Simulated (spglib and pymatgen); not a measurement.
```cif
data_Br6Ge2Tl2
_chemical_formula_sum 'Tl2 Ge2 Br6'
_space_group_name_H-M_alt 'Cm'
_space_group_IT_number 8
_space_group_name_Hall 'C -2y'
_cell_length_a 7.91190
_cell_length_b 7.81522
_cell_length_c 5.55133
_cell_angle_alpha 90.000
_cell_angle_beta 91.253
_cell_angle_gamma 90.000
loop_
_atom_site_label
_atom_site_type_symbol
_atom_site_symmetry_multiplicity
_atom_site_Wyckoff_symbol
_atom_site_fract_x
_atom_site_fract_y
_atom_site_fract_z
_atom_site_occupancy
Tl1 Tl 2 a 0.00480 0.00000 0.00540 1
Ge1 Ge 2 a 0.01723 0.50000 0.46867 1
Br1 Br 4 b 0.24364 0.25415 0.48360 1
Br2 Br 2 a 0.49043 0.00000 0.99522 1
```

### Question
With the formal charges Tl +1, Ge +2, Br -1, give the electrostatic site potentials and the Ewald energy per formula unit.

### Answer
Ewald energy -32.19 eV per TlGeBr3 (-3106 kJ/mol). Potentials: Tl (2a) -6.97 V, Ge (2a) -16.09 V, Br (4b) 8.41 V, Br (2a) 8.40 V (zero of potential: the cell average). This is the point-charge term alone, without repulsion, polarisation or covalency.

Coordinates from mp-998153 of the Materials Project (computed, not measured). (spglib and pymatgen; tolerance 0.01 Å.)
